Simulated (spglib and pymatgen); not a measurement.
```yaml
crystal:
  lattice:
    - [8.15022, 0.00000, 0.00000]
    - [0.00000, 4.40111, 0.00000]
    - [0.00000, 0.00000, 6.03646]
  atoms:
    - { symbol: Na, position: [0.64024, 0.25000, 0.26820] }
    - { symbol: Na, position: [0.35976, 0.75000, 0.73180] }
    - { symbol: Na, position: [0.85976, 0.75000, 0.76820] }
    - { symbol: Na, position: [0.14024, 0.25000, 0.23180] }
    - { symbol: B, position: [0.10580, 0.25000, 0.73010] }
    - { symbol: B, position: [0.89420, 0.75000, 0.26990] }
    - { symbol: B, position: [0.39420, 0.75000, 0.23010] }
    - { symbol: B, position: [0.60580, 0.25000, 0.76990] }
    - { symbol: H, position: [0.98038, 0.25000, 0.61875] }
    - { symbol: H, position: [0.01962, 0.75000, 0.38125] }
    - { symbol: H, position: [0.51962, 0.75000, 0.11875] }
    - { symbol: H, position: [0.48038, 0.25000, 0.88125] }
    - { symbol: H, position: [0.22683, 0.25000, 0.60980] }
    - { symbol: H, position: [0.77317, 0.75000, 0.39020] }
    - { symbol: H, position: [0.27317, 0.75000, 0.10980] }
    - { symbol: H, position: [0.72683, 0.25000, 0.89020] }
    - { symbol: H, position: [0.89006, 0.97629, 0.15097] }
    - { symbol: H, position: [0.10994, 0.02371, 0.84903] }
    - { symbol: H, position: [0.60994, 0.02371, 0.65097] }
    - { symbol: H, position: [0.39006, 0.97629, 0.34903] }
    - { symbol: H, position: [0.39006, 0.52371, 0.34903] }
    - { symbol: H, position: [0.60994, 0.47629, 0.65097] }
    - { symbol: H, position: [0.10994, 0.47629, 0.84903] }
    - { symbol: H, position: [0.89006, 0.52371, 0.15097] }
```

Question: Write the same structure as an XYZ file.

Answer: 
```xyz
24
Lattice="8.1502 0.0000 0.0000 0.0000 4.4011 0.0000 0.0000 0.0000 6.0365" Properties=species:S:1:pos:R:3 pbc="T T T"
Na     5.2181     1.1003     1.6190
Na     2.9321     3.3008     4.4175
Na     7.0072     3.3008     4.6372
Na     1.1430     1.1003     1.3993
B      0.8623     1.1003     4.4072
B      7.2879     3.3008     1.6292
B      3.2128     3.3008     1.3890
B      4.9374     1.1003     4.6475
H      7.9903     1.1003     3.7351
H      0.1599     3.3008     2.3014
H      4.2350     3.3008     0.7168
H      3.9152     1.1003     5.3196
H      1.8487     1.1003     3.6810
H      6.3015     3.3008     2.3554
H      2.2264     3.3008     0.6628
H      5.9238     1.1003     5.3737
H      7.2542     4.2968     0.9113
H      0.8960     0.1044     5.1251
H      4.9711     0.1044     3.9296
H      3.1791     4.2968     2.1069
H      3.1791     2.3049     2.1069
H      4.9711     2.0962     3.9296
H      0.8960     2.0962     5.1251
H      7.2542     2.3049     0.9113
```

Structure: Materials Project mp-1190869, relaxed with DFT. By spglib and pymatgen, symprec 0.01 Å.
